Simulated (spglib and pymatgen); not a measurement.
**NdBr3: a form to analyse**

This cell was written in a non-standard basis with a shifted origin.

```cif
data_Br6Nd2
_chemical_formula_sum 'Br6 Nd2'
_space_group_name_H-M_alt 'P 1'
_space_group_IT_number 1
_cell_length_a 13.12872
_cell_length_b 11.52078
_cell_length_c 10.12086
_cell_angle_alpha 36.357
_cell_angle_beta 90.000
_cell_angle_gamma 124.735
loop_
_space_group_symop_operation_xyz
  'x, y, z'
loop_
_atom_site_label
_atom_site_type_symbol
_atom_site_fract_x
_atom_site_fract_y
_atom_site_fract_z
_atom_site_occupancy
Br1 Br 0.52718 0.75146 0.98670 1
Br2 Br 0.89522 0.48754 0.61866 1
Br3 Br 0.09870 0.48754 0.11866 1
Br4 Br 0.97736 0.11950 0.80268 1
Br5 Br 0.73066 0.75146 0.48670 1
Br6 Br 0.64852 0.11950 0.30268 1
Nd1 Nd 0.30525 0.11950 0.30268 1
Nd2 Nd 0.32063 0.11950 0.80268 1
```

What is the symmetry of this crystal? Give space group, standard cell and sites.

Orthorhombic, point group mmm, Pearson symbol oS16; the primitive cell holds 8 atoms. Sites, in one of the equivalent choices of origin:

Space group Cmcm (No. 63); a = 4.130 Å, b = 13.129 Å, c = 9.240 Å, α = β = γ = 90.00°

| atom | site | symmetry | x | y | z |
|---|---|---|---|---|---|
| Nd | 4c | m2m | 0.0000 | 0.7423 | 0.2500 |
| Br | 8f | m.. | 0.0000 | 0.3517 | 0.0660 |
| Br | 4c | m2m | 0.0000 | 0.0856 | 0.2500 |

Structure: Materials Project mp-27975, relaxed with DFT. By spglib and pymatgen, symprec 0.01 Å.
